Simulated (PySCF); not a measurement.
Computed shifts of a molecule C₃H₄O₂Si, B3LYP/pcSseg-1 in PySCF, GIAO, gas phase, atoms alike by connectivity averaged where their shifts nearly agree, in ppm (number of nuclei): ¹³C: 172.4 (1), 156.5 (1), 151.5 (1). ²⁹Si: -10.4 (1). ¹H: 7.42 (1), 7.11 (1), 5.48 (2). References: ¹⁷O against H2O (σ = 333.8 ppm); ¹³C against TMS (σ = 181.3 ppm); ²⁹Si against TMS (σ = 338.7 ppm); ¹H against TMS (σ = 31.68 ppm), references at their B3LYP-D3(BJ)/def2-TZVP geometries, non-relativistic. Geometry: PBE0-D3(BJ)/def2-SVP. One conformer was computed; it need not be the lowest.

Problem. Which structure fits?
A) C#C[SiH2]OC=O
B) O=C1C=C[SiH2]O1
C) C=C1O[SiH2]C1=O
D) O=C1C=CO[SiH2]1

Solution. B, O=C1C=C[SiH2]O1
